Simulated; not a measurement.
Output of an unnamed-code run (abridged):

```
WARN basis.ecutwfc = 420 eV, the default
WARN dft: RAYON_NUM_THREADS=1 ignored (pool sized by the plan → 1); use --threads N
Pseudopotentials: kind: paw
Pseudopotential: Al, paw, valence charge 3
Pseudopotential: Sc, paw, valence charge 11
Crystal: 8 atoms, lattice volume = 116.506 Å³
Basis set: ecut = 420 eV, 2301 PW (Γ), exchange–correlation on 72×72×72 points (8 copies of the dense FFT grid, shifted against one another)
Bands: 28, of which v1, the nominal top of the filled ones, is band 20 counted from 1 (19 counted from 0)
Symmetry: 1 space group operations
Space group: P1 (ITA 1), of the structure as read, at distance tolerance 4.9e-5 Å
k-points: 172 of 343 (time reversal used)
PAW frozen core: Al, regenerated for the run's functional, and the local potential with it
PAW frozen core: Sc, regenerated for the run's functional, and the local potential with it
Initial density: superposition of atomic densities (neutral atoms: chi_scale 0, normalization atom), corrected by the library's trained network
Initial wavefunctions: pseudopotential atomic-orbital guess
Eigensolver: davidson
Functional: x = revpbe(κ = 1.245, μ = 0.2195149727645171), c = pbe(β = 0.06672455060314922)
SCF iter   1: F=—  HF=-7513.849755 eV  |F-HF|=—  |Δ(HF+E_count)|=         —  Δρ=6.07e-3  dr2=7.25e-2  ethr=1.77e-3  ⟨swp⟩=6.4  Hψ=23996  notcnv=0
all-band conjugate gradients solve this SCF's bands
preconditioner: auto → Kerker (q_TF=auto, 2.283 Å⁻¹)
SCF iter   2: F=—  HF=-7513.839149 eV  |F-HF|=—  |Δ(HF+E_count)|=   1.06e-2  S|Δr|=    0.00e0  Δρ=3.22e-3  dr2=2.04e-2  ethr=1.81e-4  ⟨swp⟩=2.0  Hψ=6809  notcnv=0  defer=127
SCF iter   3: F=—  HF=-7513.835200 eV  |F-HF|=—  |Δ(HF+E_count)|=   3.95e-3  S|Δr|=    0.00e0  Δρ=4.55e-4  dr2=1.31e-4  ethr=5.10e-5  ⟨swp⟩=2.1  Hψ=6007  notcnv=0  defer=127
SCF iter   4: F=—  HF=-7513.835239 eV  |F-HF|=—  |Δ(HF+E_count)|=   3.90e-5  S|Δr|=    0.00e0  Δρ=8.81e-5  dr2=8.72e-6  ethr=3.26e-7  ⟨swp⟩=2.7  Hψ=7954  notcnv=0  defer=127
SCF iter   5: F=—  HF=-7513.835449 eV  |F-HF|=—  |Δ(HF+E_count)|=   2.11e-4  S|Δr|=    0.00e0  Δρ=1.08e-5  dr2=1.66e-7  ethr=2.18e-8  ⟨swp⟩=2.8  Hψ=7983  notcnv=0  defer=164
SCF iter   6: F=-7513.835449 eV  HF=-7513.835449 eV  |F-HF|=6.43e-10  |Δ(HF+E_count)|=   1.25e-8  S|Δr|=    0.00e0  Δρ=1.60e-6  dr2=2.26e-9  ethr=2.50e-10  ⟨swp⟩=8.7  Hψ=18385  notcnv=0
SCF 1 converged in 6 iterations: F = -7513.835449 eV  dr2 = 2.26e-9
SCF converged after 6 iterations
Stability not checked (fill_not_monotonic)
Free energy (F): -7513.835449 eV
Harris-Foulkes:  -7513.835449 eV  (|F-HF|=6.43e-10)
Internal energy: -7513.834135 eV  (E = F + TS)
E sigma→0 (E₀):  -7513.835121 eV
Entropy (-TS):   -0.001314 eV (-0.164 meV/atom)
Fermi energy:    10.904818 eV
Step filling:    the computed levels leave a gap of 0.0008 eV = 0.0 smearing widths
--- Per-component energies (eV) ---
  E_band       = -172.757771
  E_kinetic    = 692.513891
  E_local      = -1864.328749  (includes V_loc(G=0)·N_el)
  E_nonlocal   = 235.146538
  E_hartree    = 735.524903
  E_xc         = -460.504144
  E_vxc        = -448.323601  (∫ρ·V_xc dr)
  E_paw        = -4738.367011  (= ΣΔE_a)
  E_vpaw       = -258.815902  (= ΣTr[D̂ρ^β])
  E_aug_tail   = 0.000009  (compensation charges beyond the density's cutoff)
  E_ewald      = -2113.657704
  E_core_change = -0.161868  (= ΣΔE_core)
  E_smearing   = -0.001314  (= −TS)
  E_closure    = -0.000000  (closes the sum)
  Σ components = -7513.835449   (vs F -7513.835449, Δ=0.00e0)
--- Forces (eV/Å), atoms counted from 1 ---
  atom   1  Al     0.19288615    -0.08110448     0.16053608
  atom   2  Al    -0.24803415     0.07358621     0.08607515
  atom   3  Al    -0.07731092    -0.03430879     0.56325389
  atom   4  Al    -0.15791354     0.00885644    -0.85645808
  atom   5  Al     0.23045276     0.57459995    -0.09913034
  atom   6  Al     0.19372313    -0.35912164    -0.03512622
  atom   7  Sc    -0.36227571    -0.06845618    -0.05971889
  atom   8  Sc     0.22847112    -0.11405085     0.24056908
  max |Σ_I F_I| component: 1.17e-6 eV/Å
--- Stress (GPa, compression-positive) ---
       31.985553       0.428158      -0.043258
        0.428158      32.496178       0.082493
       -0.043258       0.082493      32.005497
  P = ⅓ Tr σ = 32.1624 GPa (321.624 kbar)
  The stress holds the Pulay correction. Without it, at fixed plane waves, as pw.x and ABINIT print it: P = 32.0963 GPa
--- Band table (eV; the first three rows and the last of 172) ---
  k-point 0: bands = ["-37.5472", "-37.4424", "-16.2991", "-16.2960", "-16.2942", "-16.2006", "-16.2006", "-16.1966", "0.3726", "4.7609", "4.8152", "6.7944", "6.8078", "6.8411", "8.8670", "9.2457", "9.2919", "9.5532", "9.5771", "9.6048", "12.1049", [...]
  k-point 1: bands = ["-37.5472", "-37.4423", "-16.2987", "-16.2969", "-16.2936", "-16.2023", "-16.2009", "-16.1968", "0.5084", "4.3342", "4.8925", "6.8500", "6.8994", "6.9658", "8.6976", "9.1932", "9.2398", "9.3701", "9.4086", "9.6775", "12.3801", [...]
  k-point 2: bands = ["-37.5471", "-37.4423", "-16.2990", "-16.2976", "-16.2924", "-16.2063", "-16.2015", "-16.1975", "0.9086", "3.3839", "5.2389", "7.0269", "7.0765", "7.2253", "7.9483", "8.5507", "8.5960", "9.6009", "9.9680", "10.3381", "11.4684", [...]
  k-point 171: bands = ["-37.5470", "-37.4422", "-16.3044", "-16.2953", "-16.2936", "-16.2068", "-16.2029", "-16.1996", "1.8035", "2.6441", "5.2310", "5.9600", "6.4567", "7.0077", "8.4195", "8.8900", "9.4348", "9.8481", "10.1951", "10.4913", [...]
```

The structure:

```xyz
8
Lattice="4.8841 0.0000 0.0000 0.0000 4.8841 0.0000 0.0000 0.0000 4.8841" Properties=species:S:1:pos:R:3 pbc="T T T"
Al     1.2197     0.0127     2.4221
Al     3.6787    -0.0196     2.4393
Al     0.0045     2.4627     1.2217
Al     0.0257     2.4526     3.7142
Al     2.4176     1.1859    -0.0003
Al     2.4176     3.6619    -0.0152
Sc     0.0043     0.0157     0.0047
Sc     2.4421     2.4385     2.4235
```

**Question.** What input produced this log?

**Answer.** Other spellings and defaults could give the same log, and not every line can be read from it. The input that was run (DFT, revPBE, plane waves, default PAW files made with PBE):

Input for the unnamed code:
```yaml
crystal:
  lattice:
    - [4.884079, 0.000000, 0.000000]
    - [0.000000, 4.884079, 0.000000]
    - [0.000000, 0.000000, 4.884079]
  atoms:
    - { symbol: Al, position: [0.249733, 0.002592, 0.495923] }
    - { symbol: Al, position: [0.753193, -0.004019, 0.499448] }
    - { symbol: Al, position: [0.000929, 0.504221, 0.250149] }
    - { symbol: Al, position: [0.005257, 0.502156, 0.760480] }
    - { symbol: Al, position: [0.494995, 0.242800, -0.000052] }
    - { symbol: Al, position: [0.495001, 0.749767, -0.003121] }
    - { symbol: Sc, position: [0.000872, 0.003218, 0.000968] }
    - { symbol: Sc, position: [0.500019, 0.499266, 0.496206] }
kpoints:
  mp_grid:
    grid: [7, 7, 7]
hamiltonian:
  xc: revpbe
  pseudopotentials:
    kind: paw
scf:
  occupations:
    method: methfessel_paxton
    width: 0.1
output:
  forces: true
  eigenvalues: true
  stress: true
```

The starting cell was generated: these elements placed on a structure prototype, without a prior relaxation; it need not be a known phase or ordering of this composition. Its atoms were displaced at random. With a pressure of about 32 GPa the cell is away from its equilibrium volume at this level. The unnamed code's pressure includes its estimate of the finite-basis (Pulay) stress.

The unnamed code is a first-principles code.
